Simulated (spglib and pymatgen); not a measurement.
## TbAl$_{3}$Cu$_{2}$: a form to analyse

Given:

```
TbAl3Cu2
1.0
    5.31329     0.00000     0.00000
   -2.65664     4.60144     0.00000
    0.00000     0.00000     4.02792
Tb Al Cu
1 3 2
Direct
  0.00000   0.00000   0.00000
  0.00000   0.50000   0.50000
  0.50000   0.00000   0.50000
  0.50000   0.50000   0.50000
  0.66667   0.33333   0.00000
  0.33333   0.66667   0.00000
```

Question: What is the symmetry of this crystal? Give space group, standard cell and sites.

Answer: Hexagonal, point group 6/mmm, Pearson symbol hP6; the primitive cell holds 6 atoms. Sites, in one of the equivalent choices of origin:

Space group P6/mmm (No. 191); a = 5.3133 Å, b = 5.3133 Å, c = 4.0279 Å, α = 90.00°, β = 90.00°, γ = 120.00°

| atom | site | symmetry | x | y | z |
|---|---|---|---|---|---|
| Tb | 1a | 6/mmm | 0.0000 | 0.0000 | 0.0000 |
| Al | 3g | mmm | 0.5000 | 0.5000 | 0.5000 |
| Cu | 2c | -6m2 | 0.3333 | 0.6667 | 0.0000 |

Structure: Materials Project mp-1208292, relaxed with DFT. By spglib and pymatgen, symprec 0.01 Å.
